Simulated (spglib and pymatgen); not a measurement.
Film: Pr(CdP)3, P6₃/mmc (No. 194), a = b = 4.2979 Å, c = 21.1679 Å, α = β = 90.00°, γ = 120.00°.

Substrate: Cu, Fm-3m (No. 225), a = b = c = 3.5774 Å, α = β = γ = 90.00°; face (001).

Q: How well do low-index faces of Pr(CdP)3 match Cu (001)? Give a small common cell within about 3 % in length and 1 % in angle.

A: Several could match; the one computed here: lattice matching after Zur and McGill, cells up to 250 Å², about 3 % in length and 1 % in angle, strain as put on the film; geometry alone, chemistry at the interface ignored.

```tsv
film face	film meshes	substrate meshes	area (Å²)	side 1 (Å)	side 2 (Å)	angle (°)	strain 1 (%)	strain 2 (%)
(001)	6	15	96.0	7.59	12.65	90.0	+1.9	-1.9
(100)	none	–	–	–	–	–	–	–
(110)	none	–	–	–	–	–	–	–
(101)	none	–	–	–	–	–	–	–
```

Cu: Coordinates from mp-30 of the Materials Project (computed, not measured).

Structure: Materials Project mp-10334, relaxed with DFT. By spglib and pymatgen, symprec 0.01 Å.
